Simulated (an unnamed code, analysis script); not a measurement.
# MnGe: E(M) from dE/dM

Runs at fixed total moment give both an energy and the field that holds the moment. Check by hand that one is the integral of the other for MnGe, and predict a withheld energy.

Program: the unnamed code. Level of theory: PBEsol, PAW set soft_1 (files made for PBE). Results are calculated unless marked as measured.

In doubt: warnings of the run leave room for a lower electronic state (step 2), so energies may not be the lowest and differences between runs may mislead.

## 1. The structure

It takes space group P2_13 (No. 198, cubic). The conventional cell has a = 4.725 Å, b = 4.725 Å, c = 4.725 Å, α = 90.00°, β = 90.00°, γ = 90.00°. Nearest to Mn lie 7 Ge at 2.41 to 2.65 Å. Nearest to Ge lie 7 Mn at 2.41 to 2.65 Å. Farther neighbours are not listed.

Structure file:

```cif
data_structure
_symmetry_space_group_name_H-M 'P2_13'
_symmetry_Int_Tables_number 198
_cell_length_a 4.7250
_cell_length_b 4.7250
_cell_length_c 4.7250
_cell_angle_alpha 90.000
_cell_angle_beta 90.000
_cell_angle_gamma 90.000
_cell_volume 105.49
loop_
_atom_site_label
_atom_site_type_symbol
_atom_site_symmetry_multiplicity
_atom_site_Wyckoff_symbol
_atom_site_fract_x
_atom_site_fract_y
_atom_site_fract_z
_atom_site_occupancy
Mn1 Mn 4 a 0.63711 0.13711 0.36289 1
Ge1 Ge 4 a 0.34236 0.84236 0.65764 1
```

The cell comes from the Materials Project, a database of computed structures, and the real compound, where it exists, may take another one.

The cell of this run holds 8 atoms, 4 of them with a starting moment; values «a cell» refer to the cell of the run in question.

## 2. One of the runs

Input file input.yaml:

```yaml
crystal:
  lattice:
    - [4.72500306, 0.0, 0.0]
    - [0.0, 4.72500306, 0.0]
    - [0.0, 0.0, 4.72500306]
  atoms:
    - { symbol: Mn, position: [0.63711182, 0.13711182, 0.36288818], spin: 0.2794 }
    - { symbol: Mn, position: [0.13711182, 0.36288818, 0.63711182], spin: 0.2792 }
    - { symbol: Mn, position: [0.36288818, 0.63711182, 0.13711182], spin: 0.2792 }
    - { symbol: Mn, position: [0.86288818, 0.86288818, 0.86288818], spin: 0.2792 }
    - { symbol: Ge, position: [0.34236337, 0.84236337, 0.65763663] }
    - { symbol: Ge, position: [0.84236337, 0.65763663, 0.34236337] }
    - { symbol: Ge, position: [0.65763663, 0.34236337, 0.84236337] }
    - { symbol: Ge, position: [0.15763663, 0.15763663, 0.15763663] }
magnetization:
  spin_polarized: true
  initial_magnetization: 1.117
  spin_locking: { lock_magnetization: hard }
kpoints:
  mp_grid: { grid: [8, 8, 8] }
hamiltonian:
  xc: pbesol
  pseudopotentials: { kind: paw, paw: { folder: soft_1 }, xc_functional: pbe }
scf:
  occupations: { method: fermi_dirac, width: 0.05 }
  max_iter: 120
  convergence: { dr2_threshold: 1.0e-08 }
  lower_state_search: "off"
basis:
  ecutwfc: 420.0
```

Command:

```
$ dft run input.yaml --threads 1 --pin off --max-ram 2560MiB --backend cpu --events-out ev --progress --plain --runs-dir out
```

Numbers of over 12 decimals in the logs are rounded to 6 here.

The program printed:

```text
Engine: dft, x86_64-unknown-linux-gnu
Pseudopotentials: kind: paw
Pseudopotential: Mn, paw, valence charge 15, recommended cutoff 420 eV (normal), soft_1/Mn.paw
Pseudopotential: Ge, paw, valence charge 14, recommended cutoff 420 eV (normal), soft_1/Ge.paw
Functional definition: PBEsol
  exchange = pbesol_x
  correlation = pbesol_c
Crystal: 8 atoms, lattice volume = 105.489 Å³
[...]
E_nonlocal   = 2717.481027
  E_hartree    = 6330.301936
  E_xc         = -725.623160
  E_vxc        = -827.753021  (∫ρ·V_xc dr)
  E_paw        = -13084.720180  (= ΣΔE_a)
  E_vpaw       = -2573.511620  (= ΣTr[D̂ρ^β])
  E_aug_tail   = 0.000431  (compensation charges beyond the density's cutoff)
  E_ewald      = -14729.367597
  E_core_change = 4.350353  (= ΣΔE_core)
  E_smearing   = -0.093695  (= −TS)
  E_closure    = 0.000000  (closes the sum)
  Σ components = -32489.871135   (vs F -32489.871135, Δ=0.00e0)
[key lines of the parts left out:]
SCF converged after 18 iterations
Magnetization: 1.1170 μB (58.5585 up, 57.4415 down)
Free energy (F): -32489.871135 eV
Fermi energy:    16.133306 (↑ 16.062986, ↓ 16.203626) eV
```

It took 7.1 min on 1 thread of Intel Xeon at 2.50GHz (Skylake/Cascade Lake), shared host; peak memory 1 GiB.

## 3. The table

The runs differ in the fixed total moment M alone. Energies count from a run without spin. The field is B = (E_F↑ − E_F↓)/2μB.

| M (μB a cell) | E (meV a cell) | B (T) |
| --- | --- | --- |
| 1.117 | -40.34 | -1215 |
| 2.234 | -149.31 | -2089 |
| 3.351 | ? | -2274 |
| 4.468 | -402.99 | -1031 |
| 5.585 | -473.51 | -1186 |
| 6.701 | -550.90 | -1135 |
| 7.818 | -593.71 | 215 |
| 8.935 | -417.16 | 4855 |
| 10.052 | -18.09 | 7545 |

Wanted: E at M = 3.351 μB.

## 4. The relation

Moving δN electrons from the down to the up channel costs (E_F↑ − E_F↓) δN and raises M by 2 μB δN, so dE/dM = (E_F↑ − E_F↓)/2μB = B, and one tesla is 0.05788 meV per μB. Between neighbours the trapezoid rule gives ΔE ≈ ½ (B₁ + B₂) ΔM × 0.05788:

| from M | to M | ΔE by the rule (meV) | ΔE of the runs (meV) |
| --- | --- | --- | --- |
| 1.117 | 2.234 | -106.81 | -108.97 |
| 2.234 | 3.351 | -141.04 | ? |
| 3.351 | 4.468 | -106.82 | ? |
| 4.468 | 5.585 | -71.66 | -70.52 |
| 5.585 | 6.701 | -74.96 | -77.39 |
| 6.701 | 7.818 | -29.74 | -42.82 |
| 7.818 | 8.935 | 163.90 | 176.56 |
| 8.935 | 10.052 | 400.88 | 399.07 |

So E(3.351) ≈ -149.31 + ½ × (-2089 + -2274) × 1.117 × 0.05788 = -290.3 meV.

## 5. Where the field vanishes

B changes sign from negative to positive between 6.701 and 7.818 μB, a minimum of E. Linear interpolation puts B = 0 at M = 6.701 + 1135 × 1.117 / 1350 = 7.64 μB.

## 6. What came out

| Property | Result |
| --- | --- |
| predicted energy | -290 meV |
| computed energy | -297 meV |
| moment at B = 0, by hand and by a free run | 7.64 and 7.73 μB |

What this shows: The rule predicts -290.3 meV, and the run gave -296.8 meV; the trapezoid rule takes B as linear between the points. A free run settled at 7.73 μB, against 7.64 μB by hand. Only parallel starts were used; spin–orbit coupling and spin fluctuations are left out. Energies are free energies at a smearing of 0.05 eV, and with partly filled levels differences shift, at times strongly, as the smearing goes to zero. In doubt: the program's search for lower states was switched off, so a lower magnetic state than those reached may exist.

[Logs and program files are shortened in this print: banners, set-up blocks, solver, clock and traceback lines can be left out without a mark of their own.]

[Logs are printed without paths, hosts, clocks, repeated set-up lines and the standing remarks that a program may print on its own settings, such as how far it seeks lower states.]

[Hosts, paths, dates, database ids (printed as entryN), source tags and the programs' standing remarks are cut or masked in the printed files.]
